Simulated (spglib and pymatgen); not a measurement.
Space group Pnma (No. 62); a = 7.573 Å, b = 7.026 Å, c = 5.889 Å, α = 90.00°, β = 90.00°, γ = 90.00°

```csv
atom,site,symmetry,x,y,z
Pr,4c,.m.,0.0330,0.2500,0.6540
Al,4c,.m.,0.3801,0.2500,0.3452
Pd,8d,1,0.1754,0.0533,0.0875
```

All Al atoms are moved by 0.15 Å along [100], the rest is kept.

Question: What space group results, and how do the sites split?

Answer: Orthorhombic, point group mm2 (order 4, from 8), Pearson symbol oP16. (No energy is implied.) Sites in one of the equivalent settings:

Space group Pmc2₁ (No. 26); a = 7.026 Å, b = 5.889 Å, c = 7.573 Å, α = β = γ = 90.00°

```csv
atom,site,symmetry,x,y,z
Pr,2a,m..,0.0000,0.5960,0.4670
Pr,2b,m..,0.5000,0.0960,0.0330
Al,2a,m..,0.0000,0.0952,0.6397
Al,2b,m..,0.5000,0.4048,0.3999
Pd,4c,1,0.1967,0.1625,0.3246
Pd,4c,1,0.3033,0.6625,0.1754
```

Coordinates from mp-1189783 of the Materials Project (computed, not measured). (spglib and pymatgen; tolerance 0.01 Å.)
